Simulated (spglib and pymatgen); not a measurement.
**Ti2Te2P: a form to analyse**

Ti$_{2}$Te$_{2}$P: trigonal, a = 3.6504 Å, b = 3.6504 Å, c = 29.8334 Å, α = 90.00°, β = 90.00°, γ = 120.00°.

Compute d for (1 0 -1) and (3 -1 2) and their interplanar angle.

d(1 0 -1) = 3.144 Å, d(3 -1 2) = 1.191 Å, angle between normals 21.8°; both lie in the zone [-1 -5 -1].

Give the spacings of the planes (211) and (1 -1 3) and the angle between them.

d(211) = 1.194 Å, d(1 -1 3) = 3.013 Å, angle between normals 78.9°; both lie in the zone [4 -5 -3].

Compute d for (3 3 -2) and (231) and their interplanar angle.

d(3 3 -2) = 0.608 Å, d(231) = 0.725 Å, angle between normals 7.6°; both lie in the zone [9 -7 3].

The structure is the DFT-relaxed one (GGA, GGA+U or r2SCAN) of Materials Project entry mp-12527. Worked out with spglib and pymatgen to 0.01 Å.
